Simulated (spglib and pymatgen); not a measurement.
# Zr2Cr3Fe in Amm2

Space group Amm2 (No. 38); a = 8.142 Å, b = 5.088 Å, c = 8.685 Å, α = β = γ = 90.00°

| atom | site | symmetry | x | y | z |
|---|---|---|---|---|---|
| Zr | 4c | .m. | 0.3138 | 0.0000 | 0.6659 |
| Zr | 4c | .m. | 0.1918 | 0.0000 | 0.3332 |
| Cr | 2b | mm2 | 0.5000 | 0.5000 | 0.6703 |
| Cr | 4d | m.. | 0.0000 | 0.2528 | 0.0849 |
| Cr | 2a | mm2 | 0.0000 | 0.0000 | 0.8321 |
| Cr | 4c | .m. | 0.2529 | 0.0000 | 0.9998 |
| Fe | 4e | m.. | 0.5000 | 0.2478 | 0.4150 |

Question: Expand the sites to the full conventional cell.

Answer: 24 atoms, in fractional coordinates:

| atom | x | y | z |
|---|---|---|---|
| Zr | 0.3138 | 0.0000 | 0.6659 |
| Zr | 0.3138 | 0.5000 | 0.1659 |
| Zr | 0.6862 | 0.0000 | 0.6659 |
| Zr | 0.6862 | 0.5000 | 0.1659 |
| Zr | 0.1918 | 0.0000 | 0.3332 |
| Zr | 0.1918 | 0.5000 | 0.8332 |
| Zr | 0.8082 | 0.0000 | 0.3332 |
| Zr | 0.8082 | 0.5000 | 0.8332 |
| Cr | 0.5000 | 0.0000 | 0.1703 |
| Cr | 0.5000 | 0.5000 | 0.6703 |
| Cr | 0.0000 | 0.2472 | 0.5849 |
| Cr | 0.0000 | 0.2528 | 0.0849 |
| Cr | 0.0000 | 0.7472 | 0.0849 |
| Cr | 0.0000 | 0.7528 | 0.5849 |
| Cr | 0.0000 | 0.0000 | 0.8321 |
| Cr | 0.0000 | 0.5000 | 0.3321 |
| Cr | 0.2529 | 0.0000 | 0.9998 |
| Cr | 0.2529 | 0.5000 | 0.4998 |
| Cr | 0.7471 | 0.0000 | 0.9998 |
| Cr | 0.7471 | 0.5000 | 0.4998 |
| Fe | 0.5000 | 0.2478 | 0.4150 |
| Fe | 0.5000 | 0.2522 | 0.9150 |
| Fe | 0.5000 | 0.7478 | 0.9150 |
| Fe | 0.5000 | 0.7522 | 0.4150 |

The structure is the DFT-relaxed one (GGA, GGA+U or r2SCAN) of Materials Project entry mp-1215757. (spglib and pymatgen; tolerance 0.01 Å.)
